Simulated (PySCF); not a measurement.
Gas-phase reaction: SnF3 + 2 H = SnH2F2 + F

Method: PySCF energies plus ideal-gas RRHO corrections (1 bar). † marks an energy on the PBE0/def2-TZVP geometry and frequencies; other levels use their own. MP2 freezes the core. Open shells (unrestricted): SnF3 (multiplicity 2), H (multiplicity 2), F (multiplicity 2, electronic degeneracy 6); the rest are closed-shell singlets. Spin-orbit splitting is ignored; it lowers the true energy and changes the entropy of F. B3LYP is the form with VWN-RPA correlation. Sn: scalar-relativistic def2 core potential, no spin-orbit coupling. SnF3, SnH2F2: computed as isolated molecules; such fragments, hydroxides, amides, oligomers or adducts are transient or little studied in the gas. MP2 isn't extrapolated to the basis-set limit; its ΔH°(298 K) is -104.3 kJ in def2-SVP and -101.7 kJ in def2-TZVPP. The harmonic model lacks anharmonicity and excited electronic states, which grow with temperature; levels with a mode under 35 cm⁻¹ are left out.

| level | ΔE electronic, kJ | ΔH°(298 K), kJ | ΔS°(298 K), J/K | ΔG°(2500 K), kJ |
|---|---|---|---|---|
| B3LYP/def2-TZVP† | -157 | -133 | -93 | 134 |
| BLYP/def2-TZVP† | -121 | -97 | -93 | 169 |
| HF/def2-TZVP† | -177 | -153 | -93 | 114 |
| M06-2X/def2-TZVP† | -136 | -112 | -93 | 154 |
| MP2/def2-SVP† | -128 | -104 | -93 | 162 |
| PBE/def2-SVP | -109 | -86 | -95 | 186 |
| PBE0/def2-QZVP† | -145 | -121 | -93 | 145 |
| LDA/def2-TZVP† | -111 | -87 | -93 | 180 |
ΔH° is lowest at HF/def2-TZVP† and highest at PBE/def2-SVP. No reference value is set beside these.
